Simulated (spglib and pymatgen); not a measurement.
CrCdF₆ in R-3

Space group R-3, hexagonal axes (No. 148); a = 5.0855 Å, b = 5.0855 Å, c = 14.1129 Å, α = 90.00°, β = 90.00°, γ = 120.00°

```tsv
atom	site	symmetry	x	y	z
Cr	3a	-3.	0.0000	0.0000	0.0000
Cd	3b	-3.	0.0000	0.0000	0.5000
F	18f	1	0.2959	0.0061	0.0754
```

The cell is strained by +2 % along [110]; perpendicular directions and fractional coordinates are kept.

**Question.** Give the symmetry of the changed crystal and its independent sites.

**Answer.** Triclinic, point group -1 (order 2, from 6), Pearson symbol aP8. Geometry alone; nothing is said of energy. Sites in one of the equivalent settings:

Space group P-1 (No. 2); a = 5.1112 Å, b = 5.1112 Å, c = 5.5454 Å, α = 62.86°, β = 62.86°, γ = 60.99°

```json
[
 {"atom": "Cr", "site": "1a", "symmetry": "-1", "x": "0.0000", "y": "0.0000", "z": "0.0000"},
 {"atom": "Cd", "site": "1h", "symmetry": "-1", "x": "0.5000", "y": "0.5000", "z": "0.5000"},
 {"atom": "F", "site": "2i", "symmetry": "1", "x": "0.3712", "y": "0.0693", "z": "0.7739"},
 {"atom": "F", "site": "2i", "symmetry": "1", "x": "0.9307", "y": "0.2144", "z": "0.2261"},
 {"atom": "F", "site": "2i", "symmetry": "1", "x": "0.2144", "y": "0.6288", "z": "0.2261"}
]
```

Structure: Materials Project mp-559161, relaxed with DFT. Analysis: spglib and pymatgen, 0.01 Å.
